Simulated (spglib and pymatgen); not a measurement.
# BaSr4: one structure

BaSr4: trigonal, a = 4.3013 Å, b = 4.3013 Å, c = 52.8982 Å, α = 90.00°, β = 90.00°, γ = 120.00°.

Q: Compute d for (313) and (3 -1 -2) and their interplanar angle.

A: d(313) = 1.031 Å, d(3 -1 -2) = 1.406 Å, angle between normals 33.6°; both lie in the zone [1 15 -6].

Q: Give the spacings of the planes (3 -2 -1) and (230) and the angle between them.

A: d(3 -2 -1) = 1.407 Å, d(230) = 0.855 Å, angle between normals 77.5°; both lie in the zone [3 -2 13].

Q: Give the spacings of the planes (2 -1 1) and (103) and the angle between them.

A: d(2 -1 1) = 2.149 Å, d(103) = 3.645 Å, angle between normals 31.2°; both lie in the zone [-3 -5 1].

The structure is the DFT-relaxed one (GGA, GGA+U or r2SCAN) of Materials Project entry mp-1227650. (spglib and pymatgen; tolerance 0.01 Å.)
